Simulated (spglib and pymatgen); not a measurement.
## Zr3Al2 in P4₂/mnm

Space group P4₂/mnm (No. 136); a = b = 7.654 Å, c = 6.983 Å, α = β = γ = 90.00°

```tsv
atom	site	symmetry	x	y	z
Zr	4d	-4..	0.0000	0.5000	0.2500
Zr	4f	m.2m	0.1586	0.1586	0.0000
Zr	4g	m.2m	0.1972	0.1972	0.5000
Al	8j	..m	0.3792	0.3792	0.2158
```

In the conventional cell, repeated periodically, the Al atom at (0.3792, 0.3792, 0.2158) of the first cell is removed; no atom relaxes.

Task: What space group results, and how do the sites split?

Result: Monoclinic, point group m (order 2, from 16), Pearson symbol mS38. Geometry alone; nothing is said of energy. Sites in one of the equivalent settings:

Space group Cm (No. 8); a = b = 10.8238 Å, c = 6.9833 Å, α = β = γ = 90.00°

```json
[
 {"atom": "Zr", "site": "4b", "symmetry": "1", "x": "0.7500", "y": "0.7500", "z": "0.7500"},
 {"atom": "Zr", "site": "4b", "symmetry": "1", "x": "0.2500", "y": "0.2500", "z": "0.2500"},
 {"atom": "Zr", "site": "2a", "symmetry": "m", "x": "0.1586", "y": "0.0000", "z": "0.0000"},
 {"atom": "Zr", "site": "2a", "symmetry": "m", "x": "0.8414", "y": "0.0000", "z": "0.0000"},
 {"atom": "Zr", "site": "4b", "symmetry": "1", "x": "0.5000", "y": "0.1586", "z": "0.5000"},
 {"atom": "Zr", "site": "4b", "symmetry": "1", "x": "0.0000", "y": "0.3028", "z": "0.0000"},
 {"atom": "Zr", "site": "2a", "symmetry": "m", "x": "0.6972", "y": "0.5000", "z": "0.5000"},
 {"atom": "Zr", "site": "2a", "symmetry": "m", "x": "0.3028", "y": "0.5000", "z": "0.5000"},
 {"atom": "Al", "site": "2a", "symmetry": "m", "x": "0.3792", "y": "0.0000", "z": "0.7842"},
 {"atom": "Al", "site": "2a", "symmetry": "m", "x": "0.1208", "y": "0.5000", "z": "0.2158"},
 {"atom": "Al", "site": "4b", "symmetry": "1", "x": "0.0000", "y": "0.1208", "z": "0.2842"},
 {"atom": "Al", "site": "4b", "symmetry": "1", "x": "0.0000", "y": "0.1208", "z": "0.7158"},
 {"atom": "Al", "site": "2a", "symmetry": "m", "x": "0.1208", "y": "0.5000", "z": "0.7842"}
]
```

Coordinates from mp-13470 of the Materials Project (computed, not measured). Analysis: spglib and pymatgen, 0.01 Å.
